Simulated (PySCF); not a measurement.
## Exercise with solution: chemical shift, span and skew from a shielding tensor

Ga(H)2(F)(HOMe) (CH₆FGaO), SMILES CO.[F][GaH2] (of its parts, which are bonded in the computed structure), neutral, multiplicity 1. Atoms are numbered in the order given.

```xyz
10

Ga    -0.8356     0.0574    -0.0756
H     -1.3230    -0.0358     1.4086
H     -1.4610    -0.5517    -1.3796
F      0.1452     1.5262    -0.3952
C      2.0171    -0.5501     0.7063
O      0.9109    -1.1366    -0.0167
H      2.8955    -1.2059     0.6247
H      1.6961    -0.4923     1.7532
H      2.2226     0.4604     0.3278
H      1.1773    -1.2978    -0.9372
```

The structure is a stationary point at TPSSh-D3(BJ)/def2-SVP. The structure was generated by enumeration; whether it is a known compound was not checked.

GIAO shieldings from PBE/pcSseg-1 run with PySCF, non-relativistic, no solvent. The symmetric part of the tensor of C5 has the principal values 95.2, 96.1, 177.7 ppm. The same nucleus in TMS has σ = 182.0 ppm at this level (PySCF, at its B3LYP-D3(BJ)/def2-TZVP geometry).

### Question
Work out the isotropic shielding, the ¹³C shift against TMS, the span and the skew.

### Answer

σ(iso) = (σ11 + σ22 + σ33)/3 = 123.0 ppm. δ = σ(ref) − σ(iso) = 182.0 − (123.0) = 59.0 ppm.
Span Ω = σ33 − σ11 = 82.5 ppm. Skew κ = 3(σ(iso) − σ22)/Ω = 0.98, an axial tensor. Tumbling in solution averages the tensor to δ; in a static solid the shielding alone would spread this spin-1/2 line over Ω.
